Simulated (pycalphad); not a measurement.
**Phase fractions of Zn-16.35Sn (at.%)**

CALPHAD calculation (pycalphad, COST 507 light-alloy database (1999)), 1 atm. The data set is of 1999 and partly superseded. Phase fractions are per mole of atoms.

| T (K) | LIQUID | HCP_ZN | BCT_A5 |
|---|---|---|---|
| 660 | 1.000 | - | - |
| 620 | 0.369 | 0.631 | - |
| 580 | 0.268 | 0.732 | - |
| 540 | 0.225 | 0.775 | - |
| 500 | 0.200 | 0.800 | - |
| 460 | - | 0.836 | 0.164 |
| 420 | - | 0.836 | 0.164 |
| 380 | - | 0.836 | 0.164 |
| 340 | - | 0.836 | 0.164 |
| 300 | - | 0.836 | 0.164 |

HCP_ZN is hcp (Zn); BCT_A5 is bct (Sn).
